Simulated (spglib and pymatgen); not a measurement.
```cif
data_F20Ta4
_chemical_formula_sum 'Ta4 F20'
_space_group_name_H-M_alt 'P 1'
_space_group_IT_number 1
_cell_length_a 8.57601
_cell_length_b 8.57601
_cell_length_c 4.92583
_cell_angle_alpha 94.696
_cell_angle_beta 94.696
_cell_angle_gamma 112.990
loop_
_space_group_symop_operation_xyz
  'x, y, z'
loop_
_atom_site_label
_atom_site_type_symbol
_atom_site_fract_x
_atom_site_fract_y
_atom_site_fract_z
_atom_site_occupancy
Ta1 Ta 0.79570 0.20430 0.50000 1
Ta2 Ta 0.20430 0.79570 0.50000 1
Ta3 Ta 0.26100 0.26100 0.24310 1
Ta4 Ta 0.73900 0.73900 0.75690 1
F1 F 0.53220 0.72660 0.85460 1
F2 F 0.46780 0.27340 0.14540 1
F3 F 0.27340 0.46780 0.14540 1
F4 F 0.72660 0.53220 0.85460 1
F5 F 0.65330 0.65330 0.38680 1
F6 F 0.34670 0.34670 0.61320 1
F7 F 0.78160 0.97340 0.62000 1
F8 F 0.21840 0.02660 0.38000 1
F9 F 0.02660 0.21840 0.38000 1
F10 F 0.97340 0.78160 0.62000 1
F11 F 0.12760 0.12760 0.92240 1
F12 F 0.87240 0.87240 0.07760 1
F13 F 0.41080 0.83140 0.37450 1
F14 F 0.58920 0.16860 0.62550 1
F15 F 0.16860 0.58920 0.62550 1
F16 F 0.83140 0.41080 0.37450 1
F17 F 0.70060 0.07400 0.15750 1
F18 F 0.29940 0.92600 0.84250 1
F19 F 0.92600 0.29940 0.84250 1
F20 F 0.07400 0.70060 0.15750 1
```

Problem. Find the space group, the conventional cell and the occupied Wyckoff positions.

Solution. Monoclinic, point group 2/m, Pearson symbol mS48; the primitive cell holds 24 atoms. Sites, in one of the equivalent choices of origin:

Space group C2/m (No. 12); a = 9.4681 Å, b = 14.3020 Å, c = 4.9258 Å, α = γ = 90.00°, β = 98.53°

```csv
atom,site,symmetry,x,y,z
Ta,4h,2,0.5000,0.2957,0.5000
Ta,4i,m,0.2610,0.0000,0.2431
F,8j,1,0.3706,0.0972,0.1454
F,4i,m,0.3467,0.0000,0.6132
F,8j,1,0.1225,0.0959,0.3800
F,4i,m,0.3724,0.5000,0.0776
F,8j,1,0.1211,0.2897,0.3745
F,8j,1,0.3873,0.3133,0.1575
```

Coordinates from mp-561197 of the Materials Project (computed, not measured). By spglib and pymatgen, symprec 0.01 Å.
